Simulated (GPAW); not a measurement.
Consider K2PdO4 (P1).

```xyz
14
Lattice="5.3360 0.0000 0.0000 0.3334 6.9167 0.0000 2.1076 0.1932 7.0203" Properties=species:S:1:pos:R:3 pbc="T T T"
Pd    3.1850    0.5308    1.7414
Pd    4.5109    4.1476    5.3157
K     2.8820    0.2401    6.4253
K     4.8058    3.4972    0.6211
K     1.9781    4.4417    2.9264
K     5.6217    1.0097    4.0860
O     1.7191    1.7384    1.7870
O     5.9691    5.3145    5.1652
O     4.9857    6.2187    1.7135
O     3.0546    2.8871    5.2676
O     3.2266    6.9923    3.5589
O     4.6481    3.5681    3.4850
O     5.6620    1.1650    6.9545
O     2.0146    4.3687    0.0949
```

Absorber: atom 3, with 4 O at 2.77 to 2.87 Å, 2 O at 2.89 to 2.98 Å, 1 O at 3.07 Å, 1 O at 3.41 Å and 1 O at 3.54 Å (9-fold, site symmetry 1). Method: GPAW, LDA, excited-electron core hole (neutral cell), 14-atom cell with 5.3 Å between holes, 4×3×3 k points, dipole transitions, Gaussian full width 0.9 eV up to 4 eV, rising linearly to 3.5 eV at 25 eV.

Where do the maxima of the K K edge fall?

Main maxima up to 30 eV above the zero (height): 0.1 eV (0.09), 3.2 eV (0.15), 7.7 eV (1.90) and 12.5 eV (2.02). A K edge sees empty p states on the absorber. The total-energy difference is 3608.92 eV. One term is added: -19.73 eV, since the hole is spin-paired here and a spin-polarised one costs that much less in the free atom (computed apart). The photon energy is then 3589.19 eV. The tabulated edge of the element is 3608.4 eV. The functional leaves an error in such absolute values: in the free atom LDA prices this hole 11.1 eV below PBE (computed apart), and PBE is itself good to a few eV.

The K K spectrum (energy from the lowest empty level; intensity scaled to a mean of 1 over the first 20 eV; polarised curves are means over the symmetry-equivalent atoms):

| E (eV) | isotropic | ε ∥ x | ε ∥ y | ε ∥ z |
| --- | --- | --- | --- | --- |
| -2.0 | 0.00 | 0.00 | 0.00 | 0.00 |
| -1.4 | 0.00 | 0.00 | 0.00 | 0.00 |
| -0.8 | 0.01 | 0.01 | 0.01 | 0.00 |
| -0.2 | 0.06 | 0.08 | 0.06 | 0.05 |
| 0.4 | 0.07 | 0.09 | 0.06 | 0.05 |
| 1.0 | 0.01 | 0.01 | 0.01 | 0.01 |
| 1.6 | 0.00 | 0.00 | 0.00 | 0.00 |
| 2.2 | 0.01 | 0.00 | 0.01 | 0.01 |
| 2.8 | 0.10 | 0.04 | 0.08 | 0.18 |
| 3.4 | 0.13 | 0.06 | 0.11 | 0.23 |
| 4.0 | 0.09 | 0.11 | 0.07 | 0.10 |
| 4.6 | 0.27 | 0.43 | 0.17 | 0.21 |
| 5.2 | 0.38 | 0.50 | 0.30 | 0.36 |
| 5.8 | 0.75 | 0.61 | 0.71 | 0.93 |
| 6.4 | 1.36 | 1.11 | 1.36 | 1.62 |
| 7.0 | 1.72 | 1.59 | 2.05 | 1.51 |
| 7.6 | 1.89 | 2.31 | 2.17 | 1.20 |
| 8.2 | 1.80 | 2.55 | 1.60 | 1.26 |
| 8.8 | 1.46 | 1.84 | 1.14 | 1.40 |
| 9.4 | 1.18 | 1.09 | 0.99 | 1.47 |
| 10.0 | 1.15 | 0.86 | 1.09 | 1.52 |
| 10.6 | 1.31 | 0.96 | 1.37 | 1.60 |
| 11.2 | 1.59 | 1.21 | 1.71 | 1.84 |
| 11.8 | 1.88 | 1.50 | 2.01 | 2.13 |
| 12.4 | 2.02 | 1.72 | 2.14 | 2.20 |
| 13.0 | 1.96 | 1.79 | 2.10 | 1.99 |
| 13.6 | 1.78 | 1.72 | 1.95 | 1.68 |
| 14.2 | 1.58 | 1.57 | 1.74 | 1.42 |
| 14.8 | 1.37 | 1.39 | 1.49 | 1.23 |
| 15.4 | 1.18 | 1.23 | 1.20 | 1.11 |
| 16.0 | 1.03 | 1.11 | 0.95 | 1.02 |
| 16.6 | 0.92 | 1.04 | 0.78 | 0.93 |
| 17.2 | 0.85 | 0.99 | 0.69 | 0.86 |
| 17.8 | 0.82 | 0.97 | 0.68 | 0.81 |
| 18.4 | 0.81 | 0.95 | 0.70 | 0.78 |
| 19.0 | 0.80 | 0.92 | 0.72 | 0.77 |
| 19.6 | 0.80 | 0.90 | 0.74 | 0.77 |
| 20.2 | 0.81 | 0.87 | 0.75 | 0.79 |
| 20.8 | 0.81 | 0.86 | 0.77 | 0.82 |
| 21.4 | 0.83 | 0.87 | 0.79 | 0.83 |
| 22.0 | 0.86 | 0.91 | 0.83 | 0.85 |
| 22.6 | 0.90 | 0.96 | 0.88 | 0.86 |
| 23.2 | 0.94 | 1.00 | 0.94 | 0.87 |
| 23.8 | 0.97 | 1.02 | 1.00 | 0.88 |
| 24.4 | 0.99 | 1.03 | 1.04 | 0.89 |
| 25.0 | 1.00 | 1.03 | 1.07 | 0.90 |
| 25.6 | 1.02 | 1.03 | 1.09 | 0.92 |
| 26.2 | 1.03 | 1.03 | 1.11 | 0.96 |
| 26.8 | 1.06 | 1.03 | 1.13 | 1.01 |
| 27.4 | 1.08 | 1.03 | 1.15 | 1.08 |
| 28.0 | 1.11 | 1.04 | 1.17 | 1.14 |
| 28.6 | 1.14 | 1.05 | 1.18 | 1.18 |
| 29.2 | 1.16 | 1.07 | 1.19 | 1.21 |
| 29.8 | 1.17 | 1.09 | 1.19 | 1.22 |
| 30.4 | 1.17 | 1.11 | 1.18 | 1.22 |
| 31.0 | 1.17 | 1.12 | 1.17 | 1.21 |
| 31.6 | 1.17 | 1.14 | 1.16 | 1.21 |

The unit cell's mesh shows no gap over 0.35 eV. That is right for a metallic compound; for a small-gap or correlated insulator it would be the fault of the functional or of the assumed magnetic order, and the hole would be screened too well. The crystal has 4 inequivalent K sites and not all are shown here, while a measurement adds them all. The holes are only 5.3 Å apart, so the shape is probably not converged with cell size; no larger cell was run here. The mesh is coarse (0.31 Å⁻¹ between points), so small maxima may be mesh ripples. Lifetime broadening is put in by hand, and intensities beyond about 20 eV depend on it and on the partial waves. The structure is a computed Materials Project entry and may be a hypothetical form.

Wall times in the study that this comes from, which may hold more runs than are used here (GPAW, LDA, K2PdO4, 14 atoms, cutoff 500 eV), all on 2 MPI ranks of Arm Neoverse N1, shared host:

| run | k-mesh | spectrum's k-mesh | empty bands | core hole | wall time |
| --- | --- | --- | --- | --- | --- |
| SCF | 3×2×2 | – | – | – | 3.4 min |
| core-level spectrum | 3×3×3 | 4×3×3 | 167 | XCH | 18 min |

[Banner, clock and machine lines of the logs are left out without a mark of their own.]

[Logs are printed without paths, hosts, clocks, repeated set-up lines and the standing remarks that a program may print on its own settings, such as how far it seeks lower states.]

[Hosts, paths, dates, database ids (printed as entryN), source tags and the programs' standing remarks are cut or masked in the printed files.]

[Lists of maxima count a maximum above −3 eV only where it reaches 4 % of the highest in the window and stands out from its surroundings by 2 % of it (1.5 % where it reaches 55 %); shoulders and weaker maxima are passed over, and of the rest the first, up to two pre-edge ones and the few strongest are named.]
